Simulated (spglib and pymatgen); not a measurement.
Simulated powder pattern, Cu Kα, λ = 1.54184 Å (kinematic, ideal powder, no thermal factors, no anomalous dispersion; the 14 strongest lines at most, above 1 %, up to 2θ = 90°):

```json
[
 {"2θ (°)": "30.45", "I/Imax (%)": "38"},
 {"2θ (°)": "33.62", "I/Imax (%)": "100"},
 {"2θ (°)": "34.51", "I/Imax (%)": "34"},
 {"2θ (°)": "34.91", "I/Imax (%)": "57"},
 {"2θ (°)": "36.45", "I/Imax (%)": "42"},
 {"2θ (°)": "36.54", "I/Imax (%)": "15"},
 {"2θ (°)": "36.83", "I/Imax (%)": "17"},
 {"2θ (°)": "37.47", "I/Imax (%)": "77"},
 {"2θ (°)": "40.42", "I/Imax (%)": "20"},
 {"2θ (°)": "41.78", "I/Imax (%)": "19"},
 {"2θ (°)": "42.12", "I/Imax (%)": "25"},
 {"2θ (°)": "53.27", "I/Imax (%)": "16"},
 {"2θ (°)": "59.53", "I/Imax (%)": "19"},
 {"2θ (°)": "69.47", "I/Imax (%)": "16"}
]
```

Q: Pick the candidate that matches the pattern.
A) SiC, P6₃mc (No. 186), a = b = 3.0757 Å, c = 10.0707 Å, α = β = 90.00°, γ = 120.00°
B) ZrO2, Pnma (No. 62), a = 7.6661 Å, b = 3.4478 Å, c = 5.4258 Å, α = β = γ = 90.00°
C) ZrO2, Pnma (No. 62), a = 10.3739 Å, b = 3.4749 Å, c = 3.7929 Å, α = β = γ = 90.00°
D) Zr3Si, P4₂/n, origin choice 1 (No. 86), a = b = 11.0250 Å, c = 5.4439 Å, α = β = γ = 90.00°

A: D, Zr3Si, P4₂/n, origin choice 1 (No. 86), a = b = 11.0250 Å, c = 5.4439 Å, α = β = γ = 90.00°

Other candidates: ZrO2, DFT-relaxed, Materials Project mp-755759; ZrO2, DFT-relaxed, Materials Project mp-755089; SiC, DFT-relaxed, Materials Project mp-11714.

Structure: Materials Project mp-1200912, relaxed with DFT. Worked out with spglib and pymatgen to 0.01 Å.
